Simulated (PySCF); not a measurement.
Gas-phase reaction: 3 Al(CH3)2Cl = 2 Al(CH3)3 + AlCl2 + Cl

Energies from PySCF, thermal terms from the rigid-rotor harmonic-oscillator model, ideal gas at 1 bar. † marks an energy on the PBE0/def2-TZVP geometry and frequencies; other levels use their own. 6-31G* has spherical d functions here. Open shells (unrestricted): AlCl2 (multiplicity 2), Cl (multiplicity 2, electronic degeneracy 6); the rest are closed-shell singlets. Spin-orbit splitting is ignored; it lowers the true energy and changes the entropy of Cl. B3LYP is the form with VWN-RPA correlation. Methyl groups turn as free rotors in Al(CH3)2Cl, Al(CH3)3. Al(CH3)2Cl: computed as isolated molecules; such fragments, hydroxides, amides, oligomers or adducts are transient or little studied in the gas. The harmonic model lacks anharmonicity and excited electronic states, which grow with temperature; levels with a mode under 35 cm⁻¹ are left out.

ΔH° and ΔS° at 298 K: B3LYP/6-31G* 509 kJ, 118 J/K; B3LYP/def2-TZVP† 510 kJ, 118 J/K; BLYP/def2-TZVP† 500 kJ, 118 J/K; HF/def2-TZVP† 429 kJ, 118 J/K; M06-2X/def2-TZVP† 529 kJ, 118 J/K; PBE0/def2-QZVP† 522 kJ, 118 J/K.

Q: With the heat capacities included, give log10 K (1 bar) at 600, 1000, 1200, 2000, 2500 K from B3LYP/6-31G*, B3LYP/def2-TZVP†, BLYP/def2-TZVP†, HF/def2-TZVP†, M06-2X/def2-TZVP†, PBE0/def2-QZVP†.

A: 
```tsv
T (K)	B3LYP/6-31G*	B3LYP/def2-TZVP†	BLYP/def2-TZVP†	HF/def2-TZVP†	M06-2X/def2-TZVP†	PBE0/def2-QZVP†
600	-38.2	-38.3	-37.4	-31.2	-39.9	-39.2
1000	-20.4	-20.5	-20.0	-16.2	-21.5	-21.1
1200	-16.0	-16.1	-15.6	-12.5	-16.9	-16.6
2000	-7.2	-7.2	-6.9	-5.1	-7.7	-7.5
2500	-4.6	-4.6	-4.4	-2.9	-5.0	-4.8
```
